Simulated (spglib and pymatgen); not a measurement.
Simulated powder pattern, Cu Kα, λ = 1.54184 Å (kinematic, ideal powder, no thermal factors, no anomalous dispersion; the 14 strongest lines at most, above 1 %, up to 2θ = 90°):

```json
[
 {"2θ (°)": "31.49", "I/Imax (%)": "51"},
 {"2θ (°)": "31.61", "I/Imax (%)": "18"},
 {"2θ (°)": "33.05", "I/Imax (%)": "27"},
 {"2θ (°)": "35.97", "I/Imax (%)": "21"},
 {"2θ (°)": "37.47", "I/Imax (%)": "55"},
 {"2θ (°)": "37.89", "I/Imax (%)": "100"},
 {"2θ (°)": "39.23", "I/Imax (%)": "38"},
 {"2θ (°)": "41.40", "I/Imax (%)": "19"},
 {"2θ (°)": "41.78", "I/Imax (%)": "28"},
 {"2θ (°)": "62.82", "I/Imax (%)": "32"},
 {"2θ (°)": "64.67", "I/Imax (%)": "12"},
 {"2θ (°)": "65.24", "I/Imax (%)": "28"},
 {"2θ (°)": "65.94", "I/Imax (%)": "28"},
 {"2θ (°)": "80.53", "I/Imax (%)": "8.2"}
]
```

Problem. Which structure gives this pattern?
A. Ho2Si4Mo3, P2₁/c (No. 14), a = 6.8251 Å, b = 6.8900 Å, c = 6.7103 Å, α = γ = 90.00°, β = 108.80°
B. Hf9SiMo4, P6₃/mmc (No. 194), a = b = 8.6482 Å, c = 8.7230 Å, α = β = 90.00°, γ = 120.00°
C. Tb2Si4Mo3, P2₁/c (No. 14), a = 6.8566 Å, b = 6.9199 Å, c = 6.7484 Å, α = γ = 90.00°, β = 108.87°
D. Hf10SiMo3, P6₃/mmc (No. 194), a = b = 8.6976 Å, c = 8.7485 Å, α = β = 90.00°, γ = 120.00°

Solution. B, Hf9SiMo4, P6₃/mmc (No. 194), a = b = 8.6482 Å, c = 8.7230 Å, α = β = 90.00°, γ = 120.00°

Other candidates: Tb2Si4Mo3, DFT-relaxed, Materials Project mp-1190079; Ho2Si4Mo3, DFT-relaxed, Materials Project mp-1105923; Hf10SiMo3, DFT-relaxed, Materials Project mp-1194467.

Structure: Materials Project mp-1194003, relaxed with DFT. By spglib and pymatgen, symprec 0.01 Å.
